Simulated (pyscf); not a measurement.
A first-order saddle from PySCF, ωB97X-D3(BJ)/def2-SVP:

```
Si
N 1 1.7233
H 2 1.0125 1 122.18
H 2 1.0142 3 113.57 1 155.16
N 1 1.7233 2 133.38 3 59.09
H 5 1.0125 1 122.17 2 -59.09
H 5 1.0142 6 113.57 1 -155.14
H 1 1.5124 2 98.96 3 170.57
N 1 1.8818 8 100.77 2 -111.60
H 9 1.0202 1 116.22 8 -66.91
H 9 1.0202 10 111.26 1 -136.02
H 9 1.2317 10 117.42 11 -139.30
H 12 1.1300 9 141.43 10 -111.62
```

Surface: singlet, charge 0. Lowest wavenumbers (cm⁻¹): 1370i, 183, 232, 287, 344.

Q: Name the species on either side of this saddle.

A: H₂N–SiH₂–NH₂ (SMILES N[SiH2]N) + NH₃ (SMILES N) ⇌ H₂N–SiH(NH₂)–NH₂ (SMILES N[SiH](N)N) + H₂ (SMILES [H][H]), a four-centre exchange read from left to right: H–Si, H–N broken and N–Si, H–H formed. At ωB97M-D3(BJ)/def2-TZVP it lies +120.7 kJ/mol from the left side and +171.7 kJ/mol from the right (each side as separated species at their lowest minima found). On the reactant side the descent ends in an adduct with a N–Si contact, 31.9 kJ/mol over the separated species and 90.2 kJ/mol under the saddle at ωB97X-D3(BJ)/def2-TZVP. What is counted as formed (N–Si) is already present as a longer contact in the reactant adduct; forming that adduct is a step of its own. At the saddle there is also a short H–Si contact that neither side keeps. One saddle was located; it need not be the lowest between these sides.
